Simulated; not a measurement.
# ESR parameters of Na5CoSO2

What g values does Na5CoSO2 have, along which axes, and how far do they hang on the level of theory?

Program: an electronic-structure code. Level of theory: DFT, PBE+U, plane-wave PAW, PAW set soft_2, collinear spin, scalar-relativistic. Results are calculated unless marked as measured.

In doubt: on Fe and Co compounds r2SCAN can change the orbital order between nearby geometries, unless the shell is half filled (in some of the runs), which bears on forces and vibrations.

**1. Starting point**

The structure is tetragonal, space group P4/mmm (No. 123). Conventional cell: a = 4.598 Å, b = 4.598 Å, c = 8.056 Å, α = 90.00°, β = 90.00°, γ = 90.00°. Nearest to Co lie 2 O at 1.76 Å. Nearest to S lie 12 Na at 3.03 to 3.25 Å. Nearest to Na lie 2 O at 2.32 Å and 2 Na at 3.03 Å and 2 S at 3.03 Å. Nearest to Na lie 2 O at 2.27 Å and 8 Na at 3.03 Å and 4 S at 3.25 Å. O has 1 Co at 1.76 Å and 5 Na at 2.27 to 2.32 Å nearest. Farther neighbours and most contacts between anions are not listed.

Coordinates:

```cif
data_structure
_symmetry_space_group_name_H-M 'P 1'
_symmetry_Int_Tables_number 1
_cell_length_a 4.5977
_cell_length_b 4.5977
_cell_length_c 8.0555
_cell_angle_alpha 90.000
_cell_angle_beta 90.000
_cell_angle_gamma 90.000
_cell_volume 170.28
loop_
_atom_site_label
_atom_site_type_symbol
_atom_site_fract_x
_atom_site_fract_y
_atom_site_fract_z
_atom_site_occupancy
Co1 Co 0.00000 0.00000 0.00000 1
S2 S 0.50000 0.50000 0.50000 1
Na3 Na 0.50000 0.00000 0.74420 1
Na4 Na 0.00000 0.50000 0.74420 1
Na5 Na 0.50000 0.00000 0.25580 1
Na6 Na 0.00000 0.50000 0.25580 1
Na7 Na 0.00000 0.00000 0.50000 1
O8 O 0.00000 0.00000 0.78130 1
O9 O 0.00000 0.00000 0.21870 1
```

The structure is an entry of the Crystallography Open Database.

The primitive cell that is run holds one Co ion, whose images are parallel to it.

**2. The main run**

One collinear run gives the spin density, also at the nuclei; a second pass then couples the two spin channels by spin-orbit coupling for several directions of the moment, which gives orbital moments and direction energies. U = 4 eV on Co is meant to offset the tendency of semilocal functionals to spread the spin.

input.yaml

```yaml
crystal:
  lattice:
    - [4.5977, 0.0, 0.0]
    - [0.0, 4.5977, 0.0]
    - [0.0, 0.0, 8.0555]
  atoms:
    - { symbol: Co, position: [0.0, 0.0, 0.0], spin: 2.0 }
    - { symbol: S, position: [0.5, 0.5, 0.5] }
    - { symbol: Na, position: [0.5, 0.0, 0.7442] }
    - { symbol: Na, position: [0.0, 0.5, 0.7442] }
    - { symbol: Na, position: [0.5, 0.0, 0.2558] }
    - { symbol: Na, position: [0.0, 0.5, 0.2558] }
    - { symbol: Na, position: [0.0, 0.0, 0.5] }
    - { symbol: O, position: [0.0, 0.0, 0.7813] }
    - { symbol: O, position: [0.0, 0.0, 0.2187] }
magnetization:
  spin_polarized: true
kpoints:
  mp_grid: { grid: [4, 4, 3] }
scf:
  lower_state_search: "off"
  occupations: { method: fermi_dirac, width: 0.01 }
hamiltonian:
  xc: pbe
  hubbard: [{ species: Co, l: d, u_eff: 4 }]
output:
  efg:
    contact_densities: true
    quadrupole_moments_barn: { Co: 0.42, S: -0.0694, Na: 0.104, O: -0.02558 }
  forces: true
  eigenstates:
    nscf_kmesh: { grid: [4, 4, 3] }
    top_band: c82
    magnetocrystalline_anisotropy:
      directions:
# [... lines on directions and stored grids left out ...]
```

Run with:

```
dft run input.yaml --threads 2 --pin off --max-ram 5120MiB --backend cpu --events-out ev --progress --plain --runs-dir out
```

Numbers of over 12 decimals in the logs are rounded to 6 here.

What it wrote:

```text
[...]
Engine: dft, aarch64-unknown-linux-gnu
Pseudopotentials: kind: paw
Pseudopotential: Co, paw, valence charge 17, recommended cutoff 420 eV (normal), Co.paw
Pseudopotential: S, paw, valence charge 6, recommended cutoff 420 eV (normal), S.paw
Pseudopotential: Na, paw, valence charge 9, recommended cutoff 420 eV (normal), Na.paw
Pseudopotential: O, paw, valence charge 6, recommended cutoff 420 eV (normal), O.paw
Functional definition: PBE
  parameter kappa = 0.804
  parameter beta = 0.066725
  exchange = pbe_x(kappa = kappa, mu = beta*pi^2/3)
  correlation = pbe_c(beta = beta)
Crystal: 9 atoms, lattice volume = 170.284 Å³
Basis set: ecut = 420 eV, 3339 PW (Γ), exchange–correlation on 64×64×108 points (8 copies of the dense FFT grid, shifted against one another)
Bands: 50, of which v1, the nominal top of the filled ones, is band 40 counted from 1 (39 counted from 0)
Symmetry: 16 space group operations
Space group: P4/mmm (ITA 123), of the structure as read, at distance tolerance 5.5e-5 Å
Magnetic group: BNS 123.339 (UNI 999), of the structure as read, at distance tolerance 5.5e-5 Å
k-points: 12 of 48
Non-local potential: Co, projectors of the file, l = 0: 3, l = 1: 2, l = 2: 3, l = 3: 1
Non-local potential: S, projectors of the file, l = 0: 2, l = 1: 2, l = 2: 2
Non-local potential: Na, projectors of the file, l = 0: 3, l = 1: 2, l = 2: 1
Non-local potential: O, projectors of the file, l = 0: 2, l = 1: 2, l = 2: 1
PAW form: soft (Blöchl's): semilocal exchange-correlation on the pseudo side does not see the compensation charge
PAW one-centre angular grid: Co, 590 points (default); XC on 64 Gauss nodes
PAW one-centre angular grid: S, 110 points (default); XC on 64 Gauss nodes
PAW one-centre angular grid: Na, 110 points (default); XC on 64 Gauss nodes
PAW one-centre angular grid: O, 110 points (default); XC on 64 Gauss nodes
Initial density: superposition of atomic densities (chi_scale 0.1, normalization cell, long waves kept (reshape's long-wave potential 0.16 eV rms))
Starting moments: Σ|m| = 2 μB on 1 of 9 sites
Initial wavefunctions: pseudopotential atomic-orbital guess
Functional: x = pbe(κ = 0.804, μ = 0.219515), c = pbe(β = 0.066725)
SCF iter   1: F=—  HF=-14600.765005 eV  |F-HF|=—  |Δ(HF+E_count)|=         —  Δρ=8.45e-2 (↑5.24e-2 ↓8.45e-2)  dr2=2.45e1  dr2_m=6.94e-1  M=2.000 μB ∫|m|=2.247 μB  β_m=0.30  ethr=3.10e-3  ⟨swp⟩=6.2  Hψ=4182  notcnv=0
preconditioner: auto → Resta (q_TF=auto, 2.406 Å⁻¹)  ε∞=4.1  [insulator: Δε(μ)=0.458 eV  Ē_g=9.158 eV  σ=0.010 eV  W_gap=1.00  n_scr=38 (ndim 8)  ℏωp=16.1 eV  f_vac=0.040  D(μ)=0.00/eV (n_scr^D=0)  ε∞_Penn≈4.1]
spin=Collinear: Resta preconditioning applied to the charge; magnetization (m = ρ↑ − ρ↓) channel mixes plain (no charge-response kernel on spin).
SCF iter   2: F=—  HF=-14598.659994 eV  |F-HF|=—  |Δ(HF+E_count)|=    2.11e0  Δρ=6.38e-2 (↑2.53e-2 ↓6.38e-2)  dr2=8.82e0  dr2_m=8.29e-1  M=2.125 μB ∫|m|=2.660 μB  β_m=1.00  ethr=3.10e-3  ⟨swp⟩=3.0  Hψ=2669  notcnv=0  defer=104
preconditioner: auto → Kerker (q_TF=auto, 2.406 Å⁻¹)  [metal: Δε(μ)=0.006 eV  Ē_g=7.520 eV  σ=0.010 eV  W_gap=0.15  n_scr=38 (ndim 8)  ℏωp=15.1 eV  f_vac=0.049  D(μ)=8.85/eV (n_scr^D=82)]
spin=Collinear: Kerker preconditioning applied to the charge; magnetization (m = ρ↑ − ρ↓) channel mixes plain (no charge-response kernel on spin).
SCF iter   3: F=—  HF=-14598.209577 eV  |F-HF|=—  |Δ(HF+E_count)|=   4.50e-1  Δρ=2.04e-2 (↑1.75e-2 ↓2.04e-2)  dr2=1.69e0  dr2_m=4.71e-2  M=2.001 μB ∫|m|=2.506 μB  β_m=0.30  ethr=3.10e-3  ⟨swp⟩=2.4  Hψ=2488  notcnv=0  defer=104
SCF iter   4: F=—  HF=-14598.299251 eV  |F-HF|=—  |Δ(HF+E_count)|=   8.97e-2  Δρ=1.13e-2 (↑8.54e-3 ↓1.13e-2)  dr2=8.35e-1  dr2_m=2.35e-2  M=2.000 μB ∫|m|=2.483 μB  β_m=0.30  ethr=2.11e-3  ⟨swp⟩=2.0  Hψ=1518  notcnv=0  defer=109
SCF iter   5: F=—  HF=-14598.381831 eV  |F-HF|=—  |Δ(HF+E_count)|=   8.26e-2  Δρ=5.85e-3 (↑5.85e-3 ↓3.88e-3)  dr2=3.71e-1  dr2_m=9.71e-3  M=2.000 μB ∫|m|=2.479 μB  β_m=1.00  ethr=1.04e-3  ⟨swp⟩=3.2  Hψ=2159  notcnv=0  defer=110
SCF iter   6: F=—  HF=-14598.431263 eV  |F-HF|=—  |Δ(HF+E_count)|=   4.94e-2  Δρ=4.59e-3 (↑3.70e-3 ↓4.59e-3)  dr2=1.52e-1  dr2_m=1.84e-3  M=2.000 μB ∫|m|=2.445 μB  β_m=0.30  ethr=4.64e-4  ⟨swp⟩=3.2  Hψ=2311  notcnv=0  defer=111
SCF iter   7: F=—  HF=-14598.457267 eV  |F-HF|=—  |Δ(HF+E_count)|=   2.60e-2  Δρ=3.61e-3 (↑2.95e-3 ↓3.61e-3)  dr2=9.17e-2  dr2_m=1.48e-3  M=2.000 μB ∫|m|=2.426 μB  β_m=0.30  ethr=1.90e-4  ⟨swp⟩=2.3  Hψ=1308  notcnv=0  defer=108
Mixer restart at iter 7: flushing history
spin-set hold released at iteration 7 (site moments contracting): the magnetisation degrees of freedom join the quasi-Newton model from the next iteration; the mixer history was flushed
SCF iter   8: F=—  HF=-14598.480039 eV  |F-HF|=—  |Δ(HF+E_count)|=   2.28e-2  Δρ=2.19e-3 (↑2.19e-3 ↓2.14e-3)  dr2=7.14e-2  dr2_m=9.85e-4  M=2.000 μB ∫|m|=2.416 μB  β_m=0.60  ethr=1.15e-4  ⟨swp⟩=2.1  Hψ=1304  notcnv=0  defer=109
SCF iter   9: F=—  HF=-14598.516751 eV  |F-HF|=—  |Δ(HF+E_count)|=   3.67e-2  Δρ=3.40e-3 (↑1.99e-3 ↓3.40e-3)  dr2=6.87e-2  dr2_m=1.01e-3  M=2.000 μB ∫|m|=2.374 μB  β_m=0.55  ethr=8.92e-5  ⟨swp⟩=2.0  Hψ=1556  notcnv=0  defer=110
SCF iter  10: F=—  HF=-14598.514262 eV  |F-HF|=—  |Δ(HF+E_count)|=   2.49e-3  Δρ=1.31e-3 (↑1.31e-3 ↓8.16e-4)  dr2=3.87e-2  dr2_m=3.62e-4  M=2.000 μB ∫|m|=2.366 μB  β_m=0.70  ethr=8.59e-5  ⟨swp⟩=2.5  Hψ=1710  notcnv=0  defer=110
SCF iter  11: F=—  HF=-14598.512320 eV  |F-HF|=—  |Δ(HF+E_count)|=   1.94e-3  Δρ=7.11e-4 (↑7.11e-4 ↓6.96e-4)  dr2=2.22e-2  dr2_m=3.83e-5  M=2.000 μB ∫|m|=2.347 μB  β_m=0.79  ethr=4.84e-5  ⟨swp⟩=2.2  Hψ=1240  notcnv=0  defer=110
SCF iter  12: F=—  HF=-14598.508603 eV  |F-HF|=—  |Δ(HF+E_count)|=   3.72e-3  Δρ=7.19e-4 (↑5.18e-4 ↓7.19e-4)  dr2=5.93e-3  dr2_m=4.19e-5  M=2.000 μB ∫|m|=2.332 μB  β_m=0.75  ethr=2.78e-5  ⟨swp⟩=2.8  Hψ=1550  notcnv=0  defer=110
SCF iter  13: F=—  HF=-14598.507143 eV  |F-HF|=—  |Δ(HF+E_count)|=   1.46e-3  Δρ=4.91e-4 (↑4.91e-4 ↓2.19e-4)  dr2=1.19e-3  dr2_m=9.61e-5  M=2.000 μB ∫|m|=2.329 μB  β_m=0.88  ethr=7.42e-6  ⟨swp⟩=2.9  Hψ=1609  notcnv=0  defer=110
SCF iter  14: F=—  HF=-14598.507028 eV  |F-HF|=—  |Δ(HF+E_count)|=   1.14e-4  Δρ=1.30e-4 (↑8.91e-5 ↓1.30e-4)  dr2=4.03e-5  dr2_m=1.54e-5  M=2.000 μB ∫|m|=2.338 μB  β_m=0.94  ethr=1.49e-6  ⟨swp⟩=2.3  Hψ=1706  notcnv=0  defer=106
SCF iter  15: F=—  HF=-14598.507062 eV  |F-HF|=—  |Δ(HF+E_count)|=   3.42e-5  Δρ=2.20e-4 (↑1.26e-4 ↓2.20e-4)  dr2=1.47e-4  dr2_m=3.77e-6  M=2.000 μB ∫|m|=2.341 μB  β_m=0.94  ethr=5.03e-8  ⟨swp⟩=2.0  Hψ=2138  notcnv=0  defer=106
SCF iter  16: F=—  HF=-14598.507044 eV  |F-HF|=—  |Δ(HF+E_count)|=   1.84e-5  Δρ=3.24e-5 (↑3.01e-5 ↓3.24e-5)  dr2=3.92e-6  dr2_m=8.44e-9  M=2.000 μB ∫|m|=2.341 μB  β_m=0.97  ethr=5.03e-8  ⟨swp⟩=2.0  Hψ=2106  notcnv=0  defer=106
SCF iter  17: F=—  HF=-14598.507044 eV  |F-HF|=—  |Δ(HF+E_count)|=   2.21e-7  Δρ=1.18e-5 (↑1.18e-5 ↓1.06e-5)  dr2=6.67e-7  dr2_m=1.28e-9  M=2.000 μB ∫|m|=2.341 μB  β_m=0.98  ethr=4.90e-9  ⟨swp⟩=2.0  Hψ=1777  notcnv=0  defer=106
SCF iter  18: F=—  HF=-14598.507044 eV  |F-HF|=—  |Δ(HF+E_count)|=   1.48e-7  Δρ=4.50e-6 (↑4.03e-6 ↓4.50e-6)  dr2=1.41e-7  dr2_m=2.48e-10  M=2.000 μB ∫|m|=2.341 μB  β_m=0.91  ethr=8.34e-10  ⟨swp⟩=2.0  Hψ=2054  notcnv=0  defer=106
SCF iter  19: F=-14598.507044 eV  HF=-14598.507044 eV  |F-HF|=6.21e-9  |Δ(HF+E_count)|=   2.71e-8  Δρ=2.66e-6 (↑2.58e-6 ↓2.66e-6)  dr2=6.06e-8  dr2_m=2.25e-11  M=2.000 μB ∫|m|=2.341 μB  ethr=1.25e-10  ⟨swp⟩=13.7  Hψ=7355  notcnv=0
SCF 1 converged in 19 iterations: F = -14598.507044 eV  dr2 = 6.06e-8
  greatest PAW one-centre occupation: 1.002 electrons in one spin orbital (limit 2), on the Co atom at site 0 (counted from 0), in its partial waves of l = 1
NSCF: frozen V_eff on 12 k-points
Magnetocrystalline anisotropy: 0 of 12 k-points coupled
Magnetocrystalline anisotropy: 12 of 12 k-points coupled
SCF converged after 19 iterations
Magnetization: 2.0000 μB (41.0000 up, 39.0000 down)
Absolute magnetization: 2.3431 μB (∫|ρ↑−ρ↓|, with the PAW one-centre terms)
Spin contamination: 0.0304 ħ² per cell (⟨S²⟩ above its minimum at these occupations)
Per-site moments (μB) at R_I (Å): [(1.704032, 0.726717), (-0.00253731, 1.248070), (-0.000550979, 0.956255), (-0.000550979, 0.956255), (-0.000550979, 0.956255), (-0.000550979, 0.956255), (0.000387281, 0.934730011875), (0.073315, 0.726717), (0.073315, 0.726717)]
Free energy (F): -14598.507044 eV
Harris-Foulkes:  -14598.507044 eV  (|F-HF|=6.21e-9)
Internal energy: -14598.507044 eV  (E = F + TS)
E sigma→0 (E₀):  -14598.507044 eV
Fermi energy:    4.638636 eV
[...]
--- Forces (eV/Å), atoms counted from 1 ---
  atom   1  Co    -0.00000000     0.00000000     0.00000000
  atom   2  S      0.00000000    -0.00000000     0.00000000
  atom   3  Na     0.00000000     0.00000000     0.02953635
  atom   4  Na     0.00000000     0.00000000     0.02953635
  atom   5  Na     0.00000000     0.00000000    -0.02953635
  atom   6  Na     0.00000000     0.00000000    -0.02953635
  atom   7  Na     0.00000000     0.00000000     0.00000000
  atom   8  O      0.00000000     0.00000000    -0.56751407
  atom   9  O      0.00000000     0.00000000     0.56751407
  max |Σ_I F_I| component: 5.32e-30 eV/Å
--- PAW observables at the nuclei: V_zz in 10²¹ V/m², potentials from the cell's mean, atoms counted from 1 ---
  atom   1  Co V_zz =   +10.682764   η = 0.0000   by run symmetry: allowed   C_q = +108.4894 MHz
            electrostatic potential = -3379.166782 V   contact ρ = 114696.491171 e/Å³   contact ρ_s (e/Å³): all electrons -2.419777, valence +2.395097
[...]
atom   4  Na V_zz =    -2.407173   η = 0.0791   by run symmetry: allowed   C_q = -6.0533 MHz
            electrostatic potential = -975.644599 V   contact ρ = 5905.045619 e/Å³   contact ρ_s (e/Å³): all electrons -0.033569, valence -0.031606
  atom   5  Na V_zz =    -2.407173   η = 0.0791   by run symmetry: allowed   C_q = -6.0533 MHz
            electrostatic potential = -975.644599 V   contact ρ = 5905.045619 e/Å³   contact ρ_s (e/Å³): all electrons -0.033569, valence -0.031606
  atom   6  Na V_zz =    -2.407173   η = 0.0791   by run symmetry: allowed   C_q = -6.0533 MHz
            electrostatic potential = -975.644599 V   contact ρ = 5905.045619 e/Å³   contact ρ_s (e/Å³): all electrons -0.033569, valence -0.031606
[...]
atom   8  O  V_zz =    +1.863602   η = 0.0000   by run symmetry: allowed   C_q = -1.1527 MHz
            electrostatic potential = -618.679131 V   contact ρ = 2156.805540 e/Å³   contact ρ_s (e/Å³): all electrons -0.057510, valence +0.074781
  atom   9  O  V_zz =    +1.863602   η = 0.0000   by run symmetry: allowed   C_q = -1.1527 MHz
            electrostatic potential = -618.679131 V   contact ρ = 2156.805540 e/Å³   contact ρ_s (e/Å³): all electrons -0.057510, valence +0.074781
--- Band table (eV; the first three rows and the last of 24) ---
[...]
Occupation matrices written to <dir>
```

Elapsed: 81 s, on 2 threads of Arm Neoverse V2, shared host; peak memory 0.75 GiB; 2.7 min of CPU time.

The cell carries 2.00 μB, S = 1 on each ion. Co (atom 1) has 2 O at 1.76 Å round it and 1.70 μB in its sphere.

From the anisotropy table, summed over the spheres:

```csv
direction,energy (meV),orbital moment (μB),on atom 1 (μB)
[1 0 0],0.0000,0.1831,0.1768
[0 1 0],0.0000,0.1831,0.1768
[0 0 1],1.5236,0.0062,0.0073
[1 1 0],0.0000,0.1831,0.1768
[1 0 1],0.7602,0.0947,0.0921
[0 1 1],0.7602,0.0947,0.0921
[1 1 1],0.5065,0.1242,0.1204
```

With g(n) = 2.0023 + L(n)/S, L and S summed over the cell's ions (S = 1), fitted to a symmetric tensor and averaged over the point group, the principal values are:

```csv
g,axis x,axis y,axis z
2.0085,0.00,0.00,1.00
2.1854,0.00,1.00,0.00
2.1854,1.00,0.00,0.00
```

The direction energies per ion, fitted to a tensor and divided by S(S − 1/2), give D = +24.6 cm⁻¹ (+737 GHz).

Contact couplings, A_iso = (4μ₀/3h) μB g_N μN ρ_s(0)/2S, with the ion's S:

```csv
atom,nucleus,atoms with this value,A_iso (MHz)
1,⁵⁹Co,1,-189.5
3,²³Na,4,-2.9
8,¹⁷O,2,2.6
7,²³Na,1,-0.8
2,³³S,1,0.8
```

The ion's own value rests on core polarisation and comes out too small in this program at this level.

**3. Cost against result**

No level is known beforehand to be right for these quantities, so the functional, U and numerical settings are varied. All functionals run on PAW datasets made for PBE.

Times are on 2 threads of Arm Neoverse V2, shared host.

```csv
run,mesh,time,moment (μB),g₁,g₂,g₃,D (MHz),A_iso ⁵⁹Co (MHz),A_iso ²³Na (MHz)
PBE+U Co 4 eV,4×4×3,81 s,2.00,2.0085,2.1854,2.1854,7.4e5,-189.5,-2.9
PBE,4×4×3,79 s,2.00,2.0136,2.1322,2.1322,6.8e5,-165.2,-2.7
r2SCAN,4×4×3,69 s,2.00,2.0115,2.0821,2.0821,3.7e5,-171.2,-4.6
"PBE+U Co 4 eV, cutoff 750 eV",4×4×3,1.9 min,2.00,2.0084,2.1842,2.1842,7.3e5,-189.7,-3.0
PBEsol+U Co 4 eV,4×4×3,82 s,2.00,2.0091,2.2229,2.2229,1.0e6,-201.8,-3.8
```

**4. A poor choice and what it does**

One setting is now spoilt on purpose, to see whether the program objects and how far the results move.

Edit input.yaml of step 2 so:

```diff
@@ -23,4 +23,3 @@
 hamiltonian:
-  xc: pbe
-  hubbard: [{ species: Co, l: d, u_eff: 4 }]
+  xc: hse06
 output:
```

What it wrote:

```text
Error: output.eigenstates.magnetocrystalline_anisotropy with hamiltonian.xc: <hybrid> — how exact exchange answers the magnetisation across the run's that the coupling raises is not made; drop magnetocrystalline_anisotropy, or use a semilocal functional
```

Run time: 0.03 s. Hardware: 2 threads; peak memory 0.032 GiB.

The program refused the input. The fault: the pass isn't served under hybrids. The fix: run the pass with a semilocal functional, with U if needed.

**5. Summary of results**

| Quantity | Value |
| --- | --- |
| spin | S = 1 on Co, 2 O at 1.76 Å |
| g | ⊥ 2.1854, ∥ 2.0085 |
| D | +24.6 cm⁻¹ (+737 GHz) |
| A_iso on Co, atom 1 | -189.5 MHz (⁵⁹Co) |
| A_iso on Na, atom 3 | -2.9 MHz (²³Na), unsettled: -4.6 to -2.7 over the runs |
| A_iso on O, atom 8 | 2.6 MHz (¹⁷O), unsettled: -5.2 to 4.3 over the runs |
| A_iso on Na, atom 7 | -0.8 MHz (²³Na), unsettled: -1.8 to -0.8 over the runs |

**Reading.** As a paramagnet of local spins, Na5CoSO2 has S = 1 on each ion and g = ⊥ 2.1854, ∥ 2.0085, with D = +24.6 cm⁻¹ (+737 GHz) (PBE+U Co 4 eV); the run puts the contact coupling on Co at -189 MHz. The shift is positive: in a shell more than half full the orbital moment adds to the spin. D > 0: the spin prefers the plane across the main axis. The mean g shift is +0.090 at U = 0 eV and +0.124 at U = 4 eV. The run with cutoff 750 eV moves g by 0.0013. Over the levels the principal g values move by up to 0.1408. Over the levels whose D holds up it spans +12.3 cm⁻¹ (+368 GHz) to +33.9 cm⁻¹ (+1.02e+03 GHz). Orbital moments are counted in the atomic spheres alone, and such calculations usually give late ions like this one too small a g shift. The contact coupling of a d ion comes from core polarisation, which the runs underestimate, at times by more than half, by the functional and perhaps by the program's treatment of the core; the orbital part of the hyperfine coupling isn't included. The parallel pattern is a device, not a claim about the crystal's order. In it the couplings also hold the fields sent by neighbouring ions, which cancel in part in other patterns, so they aren't those of a dilute ion. In a concentrated magnet the direction energies also hold anisotropic exchange.

[Logs are printed without paths, hosts, clocks, repeated set-up lines and the standing remarks that a program may print on its own settings, such as how far it seeks lower states.]

[Hosts, paths, dates, database ids (printed as entryN), source tags and the programs' standing remarks are cut or masked in the printed files.]

[A later check with an all-electron program, on Mn²⁺ in one crystal, gave about the same coupling, so for Mn the shortfall against experiment is probably not the program's treatment of the core; other ions were not checked so.]
